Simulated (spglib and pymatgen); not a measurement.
**NdAsPd in P6₃mc**

Space group P6₃mc (No. 186); a = b = 4.3592 Å, c = 7.8305 Å, α = β = 90.00°, γ = 120.00°

| atom | site | symmetry | x | y | z |
|---|---|---|---|---|---|
| Nd | 2a | 3m. | 0.0000 | 0.0000 | 0.4999 |
| As | 2b | 3m. | 0.6667 | 0.3333 | 0.2595 |
| Pd | 2b | 3m. | 0.3333 | 0.6667 | 0.2399 |

Question: How many optical modes are there at Γ, of which symmetry, and which show in IR and Raman spectra?

Answer: Point group 6mm, 6 atoms in the primitive cell, 18 modes. Γ = 3A1 + 3B1 + 3E1 + 3E2. Acoustic: A1 + E1. IR active: 2A1 + 2E1. Raman active: 2A1 + 2E1 + 3E2. Silent: 3B1. (Labels as in phonopy's character tables, standard setting.)

Structure: Materials Project mp-8950, relaxed with DFT. (spglib and pymatgen; tolerance 0.01 Å.)
